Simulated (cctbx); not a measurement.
## Diagnosing a refinement

Cell a = 8.9330 Å, b = 3.2160 Å, c = 4.8280 Å, α = 90.00°, β = 90.00°, γ = 90.00°; space group Amm2 (no. 38).

Simulated single-crystal data (cctbx): synchrotron X-rays, λ = 0.4959 Å, to d = 0.84 Å, 50 % of the full sphere, strongest reflection 20000 counts, noise from counting, a 1.5 % proportional error and a noise floor of 15 counts (s.d.); no absorption.

An anisotropic refinement with weights 1/σ² prints:

```text
Rint 0.014, 38 unique reflections to 1.30 A
cycle     R1     wR2    GooF  max shift (A)
   1  0.0088  0.0233   1.382   0.00779
   3  0.0059  0.0142   0.842   0.00010
final R1 0.0059 wR2 0.0142 GooF 0.842  parameters 14  data/parameter 2.7
atom        x        y        z      Ueq    occ   su(xyz)  su(Uiso or U11)
Mo1    0.50000  0.50000  0.73471   0.0048  1.000  0.00057  0.0008
Ti1    0.75921  0.50000  0.28970   0.0036  1.000  0.00106  0.0009
Ti2    0.00000  0.50000  0.69259   0.0027  1.000  0.00196  0.0015  NPD
difference map: max 0.05 min -0.06 rms 0.02
Q1    0.0000  0.0000  0.3872    2    0.05  0.94 A from Ti2
Q2    0.2588  0.0000  0.6399    4    0.04  0.74 A from Ti1
Q3    0.5000  0.0000  0.7199    2    0.04  1.61 A from Mo1
Q4    0.2353  0.0000  0.8491    4    0.04  0.29 A from Ti1
Q5    0.4356  0.2201  0.5130    8    0.04  1.51 A from Mo1
Q6    0.5000  0.2000  0.5625    4    0.04  1.27 A from Mo1
```

**Question.** Can this result stand? If not, what is the likely fault?

Mend it. The fault: data cut at low resolution. Against the right model at the same level, R1 goes from 0.0086 to 0.0059 and GooF from 0.98 to 0.84 and Ti2 goes non-positive-definite. The atoms are right, but there are too few data for the parameters: R1 flatters and the s.u.s grow. Data per parameter fall from 9.4 to 2.7.

The compound is Ti3Mo. The right model at the same level gives:

```text
Rint 0.016, 131 unique reflections to 0.84 A
cycle     R1     wR2    GooF  max shift (A)
   1  0.0147  0.0356   1.686   0.00213
   2  0.0086  0.0207   0.980   0.00000
final R1 0.0086 wR2 0.0207 GooF 0.980  parameters 14  data/parameter 9.4
atom        x        y        z      Ueq    occ   su(xyz)  su(Uiso or U11)
Mo1    0.50000  0.50000  0.73433   0.0056  1.000  0.00015  0.0003
Ti1    0.75900  0.50000  0.28899   0.0053  1.000  0.00023  0.0004
Ti2    0.00000  0.50000  0.69468   0.0054  1.000  0.00039  0.0006
Flack x: -0.015(18)
Hooft y: -0.012(16)  Bijvoet pairs: 51
difference map: max 0.21 min -0.29 rms 0.06
Q1    0.1184  0.0000  0.7571    4    0.21  1.11 A from Ti1
Q2    0.5000  0.2692  0.9910    4    0.21  1.44 A from Mo1
Q3    0.2574  0.0000  0.2418    4    0.20  1.63 A from Ti1
Q4    0.4450  0.0000  0.7483    4    0.19  1.68 A from Mo1
Q5    0.3608  0.0000  0.5967    4    0.17  1.42 A from Ti1
Q6    0.0000  0.1772  0.7460    4    0.17  1.07 A from Ti2
```

This is a model crystal, built by substitution and not relaxed, with assumed displacement parameters.

Measured cost of the runs behind these results (cctbx, Ti3Mo), all on 1 thread of Intel Xeon Platinum 8259CL at 2.50GHz (Skylake/Cascade Lake), shared host:

| run | wall time |
| --- | --- |
| refinement | 0.55 s |
| refinement (altered settings) | 0.48 s |

[Middle refinement cycles are left out of these outputs.]

[Logs are printed without paths, hosts, clocks, repeated set-up lines and the standing remarks that a program may print on its own settings, such as how far it seeks lower states.]
